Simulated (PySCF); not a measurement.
Gas-phase reaction: Si2H6 + 6 CH2 ⇌ 2 vinylsilane + 2 CH3

Method: PySCF energies plus ideal-gas RRHO corrections (1 bar). † marks an energy on the PBE0/def2-TZVP geometry and frequencies. CCSD(T) freezes the core. Open shells (unrestricted): CH2 (multiplicity 3), CH3 (multiplicity 2); the rest are closed-shell singlets. CCSD(T) isn't extrapolated to the basis-set limit.

CCSD(T)/def2-TZVPP† gives ΔH°(298 K) = -1888 kJ.

Problem. What do ωB97X-V/def2-TZVP†, LDA/def2-TZVP†, ωB97M-V/def2-TZVP† give?

Solution. ωB97X-V/def2-TZVP†: -1974 kJ; LDA/def2-TZVP†: -2204 kJ; ωB97M-V/def2-TZVP†: -1951 kJ. For scale, ΔH°(298 K) is -1888 kJ at this level, -1951 kJ at ωB97M-V/def2-TZVP†, and runs from -2204 to -1248 kJ over the 19 levels computed.
